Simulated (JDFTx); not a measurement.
System: BeRh(100) (Pm-3m bulk; lattice of mp-11276, not re-optimised at this level), 1x1 cell of 7 atoms in 7 planes (Be outermost, slab composition Be4Rh3), area 7.66 Å² a face, 7.8 Å between the outermost planes in a cell 24.3 Å high; k mesh 8×8×1, Fermi width 0.01 Ha, no spin polarisation. Whether this polymorph is the ambient one wasn't checked.

Profiles through the double layer of this slab, charged, in linear PCM (GLSSA13), water, 1 M NaCl; PBE, GBRV ultrasoft potentials, plane waves to 20/100 Ha, JDFTx (a modified build). z is the height above the outermost atoms, φ the plane-averaged electrostatic potential energy of an electron (zero in the bulk liquid), ρ_b the bound charge of solvent and ions, s the cavity shape function (0 in the solid, 1 in the liquid).

| z (Å) | n (e/Å³) | s | φ (eV) | ρ_b (10⁻³ e/Å³) |
|---|---|---|---|---|
| 0.98 | 0.0560 | 0.00 | -0.969 | -0.05 |
| 1.44 | 0.0208 | 0.00 | -0.182 | -0.87 |
| 1.91 | 0.0070 | 0.04 | 0.020 | 2.41 |
| 2.37 | 0.0023 | 0.54 | 0.017 | 2.58 |
| 2.83 | 0.0008 | 0.97 | 0.015 | 0.89 |
| 3.30 | 0.0003 | 1.00 | 0.013 | 0.29 |
| 3.76 | 0.0001 | 1.00 | 0.011 | 0.10 |
| 4.22 | 0.0000 | 1.00 | 0.009 | 0.04 |
| 4.68 | 0.0000 | 1.00 | 0.008 | 0.01 |
| 5.15 | 0.0000 | 1.00 | 0.007 | 0.01 |
| 5.61 | 0.0000 | 1.00 | 0.006 | 0.00 |
| 6.07 | 0.0000 | 1.00 | 0.005 | 0.00 |
| 6.54 | 0.0000 | 1.00 | 0.004 | 0.00 |
| 7.00 | 0.0000 | 1.00 | 0.004 | 0.00 |
| 7.46 | 0.0000 | 1.00 | 0.003 | 0.00 |
| 7.92 | 0.0000 | 1.00 | 0.003 | 0.00 |

Task: Is the electrode positively or negatively charged, and roughly by how much?

Result: Negatively: σ = -4.0 μC/cm² per face. The liquid's bound charge is of the opposite sign overall, and far from the surface φ decays with the screening length (3.0 Å).
